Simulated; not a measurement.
**A self-consistent single point of CsZn₄P₃ (P4mm, 8 atoms in the cell) with the unnamed code**

Method of the run: PBEsol, default PAW files made with PBE (plane waves; the unnamed code).

This input was run:

Input for a build of the unnamed code from before 0.2:
```yaml
# CsZn4P3
crystal:
  lattice:
    - [4.07464200, 0.00000000, 0.00000000]
    - [0.00000000, 4.07464200, 0.00000000]
    - [0.00000000, 0.00000000, 10.48461200]
  atoms:
    - { symbol: Cs, position: [0.00000000, 0.00000000, 0.50476900] }
    - { symbol: Zn, position: [0.50000000, 0.00000000, 0.84844000] }
    - { symbol: Zn, position: [0.50000000, 0.00000000, 0.15156000] }
    - { symbol: Zn, position: [0.00000000, 0.50000000, 0.84844000] }
    - { symbol: Zn, position: [0.00000000, 0.50000000, 0.15156000] }
    - { symbol: P, position: [0.50000000, 0.50000000, 0.72670000] }
    - { symbol: P, position: [0.50000000, 0.50000000, 0.27330000] }
    - { symbol: P, position: [0.00000000, 0.00000000, 0.00000000] }
basis:
  ecutwfc: 420.0
kpoints:
  mp_grid:
    grid: [5, 5, 2]
hamiltonian:
  xc: pbesol
  pseudopotentials:
    kind: paw
scf:
  occupations:
    method: fermi_dirac
    width: 0.136
output:
  forces: true
  eigenvalues: true
  stress: true
```

Log, with long lists cut:

```
WARN dft: RAYON_NUM_THREADS=1 ignored (pool sized by the plan → 1); use --threads N
scf.n_bands auto-derived: 45 (N_el = 72.0; filled up to band 36; 44 by the electrons, moments and atoms)
Pseudopotentials: kind: paw
Pseudopotential: Cs, paw, valence charge 9
Pseudopotential: Zn, paw, valence charge 12
Pseudopotential: P, paw, valence charge 5
Crystal: 8 atoms, lattice volume = 174.073 Å³
Basis set: ecut = 420 eV, 3387 PW (Γ), exchange–correlation on 60×60×144 points (8 copies of the dense FFT grid, shifted against one another)
Bands: 45, of which v1, the nominal top of the filled ones, is band 36 counted from 1 (35 counted from 0)
Symmetry: 8 space group operations
Space group: P4mm (ITA 99), of the structure as read, at distance tolerance 5.6e-5 Å
k-points: 12 of 50
PAW frozen core: Cs, regenerated for the run's functional, and the local potential with it
PAW frozen core: Zn, regenerated for the run's functional, and the local potential with it
PAW frozen core: P, regenerated for the run's functional, and the local potential with it
Initial density: superposition of atomic densities (neutral atoms: chi_scale 0, normalization atom), corrected by the library's trained network
Initial wavefunctions: pseudopotential atomic-orbital guess
Eigensolver: davidson
Functional: x = pbesol(κ = 0.804, μ = 0.12345679012345678), c = pbesol(β = 0.046)
SCF iter   1: F=—  HF=-20931.955556 eV  |F-HF|=—  |Δ(HF+E_count)|=         —  Δρ=4.47e-3  dr2=4.59e-2  ethr=1.77e-3  ⟨swp⟩=11.2  Hψ=3060  notcnv=0
all-band conjugate gradients solve this SCF's bands
preconditioner: auto → Resta (q_TF=auto, 2.355 Å⁻¹)
SCF iter   2: F=—  HF=-20931.944265 eV  |F-HF|=—  |Δ(HF+E_count)|=   1.13e-2  Δρ=1.84e-3  dr2=1.14e-2  ethr=6.38e-5  ⟨swp⟩=2.2  Hψ=1051  notcnv=0
SCF iter   3: F=—  HF=-20931.942472 eV  |F-HF|=—  |Δ(HF+E_count)|=   1.79e-3  Δρ=1.47e-3  dr2=3.40e-3  ethr=1.58e-5  ⟨swp⟩=2.0  Hψ=917  notcnv=0
SCF iter   4: F=—  HF=-20931.941327 eV  |F-HF|=—  |Δ(HF+E_count)|=   1.14e-3  Δρ=3.54e-4  dr2=4.10e-4  ethr=4.72e-6  ⟨swp⟩=2.0  Hψ=875  notcnv=0
SCF iter   5: F=—  HF=-20931.941365 eV  |F-HF|=—  |Δ(HF+E_count)|=   3.80e-5  Δρ=1.78e-4  dr2=9.63e-5  ethr=5.69e-7  ⟨swp⟩=2.8  Hψ=981  notcnv=0
SCF iter   6: F=—  HF=-20931.941352 eV  |F-HF|=—  |Δ(HF+E_count)|=   1.30e-5  Δρ=5.50e-5  dr2=1.13e-5  ethr=1.34e-7  ⟨swp⟩=2.0  Hψ=888  notcnv=0
SCF iter   7: F=—  HF=-20931.941355 eV  |F-HF|=—  |Δ(HF+E_count)|=   2.69e-6  Δρ=1.56e-5  dr2=9.77e-7  ethr=1.57e-8  ⟨swp⟩=2.0  Hψ=682  notcnv=0
SCF iter   8: F=—  HF=-20931.941355 eV  |F-HF|=—  |Δ(HF+E_count)|=   4.30e-7  Δρ=9.18e-6  dr2=1.49e-7  ethr=1.36e-9  ⟨swp⟩=2.0  Hψ=975  notcnv=0
SCF iter   9: F=—  HF=-20931.941356 eV  |F-HF|=—  |Δ(HF+E_count)|=   4.20e-8  Δρ=9.24e-6  dr2=1.19e-7  ethr=1.39e-10  ⟨swp⟩=8.7  Hψ=2520  notcnv=0
SCF iter  10: F=-20931.941355 eV  HF=-20931.941355 eV  |F-HF|=9.46e-11  |Δ(HF+E_count)|=   4.67e-8  Δρ=1.08e-6  dr2=3.64e-9  ethr=1.39e-10  ⟨swp⟩=4.0  Hψ=1805  notcnv=0
SCF 1 converged in 10 iterations: F = -20931.941355 eV  dr2 = 3.64e-9
SCF converged after 10 iterations
Free energy (F): -20931.941355 eV
Harris-Foulkes:  -20931.941355 eV  (|F-HF|=9.46e-11)
Internal energy: -20931.906953 eV  (E = F + TS)
E sigma→0 (E₀):  -20931.924154 eV
Entropy (-TS):   -0.034403 eV (-4.300 meV/atom)
Fermi energy:    7.642022 eV
--- Per-component energies (eV) ---
  E_band       = 37.854046
  E_kinetic    = 876.269978
  E_local      = -10479.238888  (includes V_loc(G=0)·N_el)
  E_nonlocal   = 2589.299368
  E_hartree    = 4596.165700
  E_xc         = -899.472047
  E_vxc        = -519.614047  (∫ρ·V_xc dr)
  E_paw        = -13804.686162  (= ΣΔE_a)
  E_vpaw       = -1621.191287  (= ΣTr[D̂ρ^β])
  E_aug_tail   = -0.001472  (compensation charges beyond the density's cutoff)
  E_ewald      = -3813.715298
  E_core_change = 3.471868  (= ΣΔE_core)
  E_smearing   = -0.034403  (= −TS)
  E_closure    = -0.000000  (closes the sum)
  Σ components = -20931.941355   (vs F -20931.941355, Δ=0.00e0)
--- Forces (eV/Å), atoms counted from 1 ---
  atom   1  Cs     0.00000000     0.00000000    -0.06362574
  atom   2  Zn    -0.00000000     0.00000000     0.14685908
  atom   3  Zn     0.00000000     0.00000000    -0.09827628
  atom   4  Zn    -0.00000000     0.00000000     0.14685908
  atom   5  Zn    -0.00000000     0.00000000    -0.09827628
  atom   6  P      0.00000000     0.00000000     0.06843324
  atom   7  P      0.00000000     0.00000000    -0.06993079
  atom   8  P     -0.00000000     0.00000000    -0.03203814
  max |Σ_I F_I| component: 4.16e-6 eV/Å
--- Stress (GPa, compression-positive) ---
       -1.957951       0.000000       0.000000
        0.000000      -1.957951       0.000000
        0.000000       0.000000      -2.655005
  P = ⅓ Tr σ = -2.1903 GPa (-21.903 kbar)
  The stress holds the Pulay correction. Without it, at fixed plane waves, as pw.x and ABINIT print it: P = -2.2464 GPa
--- Band table (eV; the first three rows and the last of 12) ---
  k-point 0: bands = ["-14.6362", "-4.5987", "-3.7850", "-2.9130", "-1.4028", "-1.0497", "-1.0497", "-0.4185", "-0.1174", "-0.0894", "-0.0894", "-0.0778", "0.0035", "0.1025", "0.1025", "0.3122", "0.3581", "0.3581", "0.3632", "0.3726", "0.4695", [...]
  k-point 1: bands = ["-14.6362", "-4.6311", "-3.6501", "-3.0494", "-1.3832", "-1.0494", "-1.0494", "-0.4198", "-0.1173", "-0.0960", "-0.0960", "-0.0778", "0.0264", "0.1098", "0.1098", "0.1676", "0.3578", "0.3578", "0.3728", "0.4695", "0.4695", [...]
  k-point 2: bands = ["-14.6078", "-4.3590", "-3.5782", "-2.9366", "-1.3920", "-1.3765", "-1.0115", "-0.2994", "-0.1063", "-0.0835", "-0.0352", "0.0044", "0.0568", "0.0943", "0.1413", "0.1996", "0.3087", "0.3444", "0.3498", "0.4401", "0.4822", [...]
  k-point 11: bands = ["-14.4894", "-3.2178", "-2.7644", "-2.6728", "-1.7918", "-1.7396", "-1.3074", "-0.2593", "-0.1547", "-0.1069", "-0.0158", "0.0601", "0.1677", "0.1941", "0.2006", "0.2577", "0.2732", "0.3201", "0.4259", "0.4579", "0.4869", [...]
```

The run converged in 10 iterations.

The starting cell comes from a database of computed structures (which also holds hypothetical and non-ambient phases and stackings), without a prior relaxation at this level. Its lattice was rescaled by up to half a per cent. One atom was moved a little off its site on purpose. The unnamed code's pressure includes its estimate of the finite-basis (Pulay) stress. A gap is left out here, as mesh or smearing make it unsure.
